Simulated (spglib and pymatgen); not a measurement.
The cell below is in an arbitrary setting: basis, origin, orientation and order of atoms are not standard.

```
CELL_PARAMETERS angstrom
      2.01458    -3.48935     0.00000
     -2.01458    -3.48935    -9.87365
      2.01458     3.48935    -9.87365
ATOMIC_POSITIONS crystal
  Br 0.21056 0.65767 0.89654
  Br 0.21056 0.15767 0.39654
  Cl 0.54389 0.15487 0.06040
  Cl 0.54389 0.65487 0.56040
  Cl 0.87723 0.66047 0.23268
  Cl 0.87723 0.16047 0.73268
  Na 0.21056 0.40767 0.64654
  Na 0.54389 0.41338 0.31892
  Na 0.21056 0.90767 0.14654
  Na 0.54389 0.91338 0.81892
  Na 0.87723 0.40196 0.97416
  Na 0.87723 0.90196 0.47416
```

Task: Determine the space group and list the independent atoms.

Result: Trigonal, point group -3m, Pearson symbol hP6; the primitive cell holds 6 atoms. Sites, in one of the equivalent choices of origin:

Space group P-3m1 (No. 164); a = b = 4.029 Å, c = 9.874 Å, α = β = 90.00°, γ = 120.00°

```json
[
 {"atom": "Na", "site": "1b", "symmetry": "-3m.", "x": "0.0000", "y": "0.0000", "z": "0.5000"},
 {"atom": "Na", "site": "2d", "symmetry": "3m.", "x": "0.3333", "y": "0.6667", "z": "0.1781"},
 {"atom": "Br", "site": "1a", "symmetry": "-3m.", "x": "0.0000", "y": "0.0000", "z": "0.0000"},
 {"atom": "Cl", "site": "2d", "symmetry": "3m.", "x": "0.6667", "y": "0.3333", "z": "0.3389"}
]
```

The structure is the DFT-relaxed one (GGA, GGA+U or r2SCAN) of Materials Project entry mp-1221224. By spglib and pymatgen, symprec 0.01 Å.
